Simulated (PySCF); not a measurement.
Calculation: PBE-D3(BJ)/def2-TZVP // TPSS-D3(BJ)/def2-SVP in PySCF. All species are isolated molecules in the gas phase. One relaxed conformer stands for a flexible species; it need not be the lowest. 

Reference species: [Cd(N(CH3)2)2] (neutral, multiplicity 1).

```yaml
coordination_number: 2
HOMO: -4.36 eV
charge on the central atom (Mulliken): 0.50 e
```

Changed species: [Cd(N(CH3)2)(Br)] (1 of 2 N(CH3)2 replaced by Br; the reference has 0 of 2 N(CH3)2 replaced by Br).

Q: What does the change do to the coordination number, HOMO and charge on the central atom (Mulliken)?

A: the coordination number stays essentially unchanged; the HOMO drops by 0.52 eV, to -4.88 eV; the charge on the central atom (Mulliken) increases by 0.08 e, to 0.58 e.
